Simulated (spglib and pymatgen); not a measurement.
Here is the system:

```
CELL_PARAMETERS angstrom
     -2.62088     2.62088     4.06328
      2.62088    -2.62088     4.06328
      2.62088     2.62088    -4.06328
ATOMIC_POSITIONS crystal
  Mn 0.68628 0.18628 0.87256
  Mn 0.31372 0.81372 0.12744
  Mn 0.18628 0.31372 0.50000
  Mn 0.81372 0.68628 0.50000
  Mn 0.25000 0.25000 0.00000
  Mn 0.75000 0.75000 0.00000
  Ge 0.75000 0.25000 0.50000
  Ge 0.25000 0.75000 0.50000
  N  0.00000 0.00000 0.00000
  N  0.50000 0.50000 0.00000
```

### Question
What is the symmetry of this crystal? Give space group, standard cell and sites.

### Answer
Tetragonal, point group 4/mmm, Pearson symbol tI20; the primitive cell holds 10 atoms. Sites, in one of the equivalent choices of origin:

Space group I4/mcm (No. 140); a = 5.2418 Å, b = 5.2418 Å, c = 8.1266 Å, α = 90.00°, β = 90.00°, γ = 90.00°

```json
[
 {"atom": "Mn", "site": "8h", "symmetry": "m.2m", "x": "0.3137", "y": "0.1863", "z": "0.0000"},
 {"atom": "Mn", "site": "4a", "symmetry": "422", "x": "0.0000", "y": "0.0000", "z": "0.2500"},
 {"atom": "Ge", "site": "4b", "symmetry": "-42m", "x": "0.0000", "y": "0.5000", "z": "0.2500"},
 {"atom": "N", "site": "4c", "symmetry": "4/m..", "x": "0.0000", "y": "0.0000", "z": "0.0000"}
]
```

Coordinates from mp-1205588 of the Materials Project (computed, not measured). By spglib and pymatgen, symprec 0.01 Å.
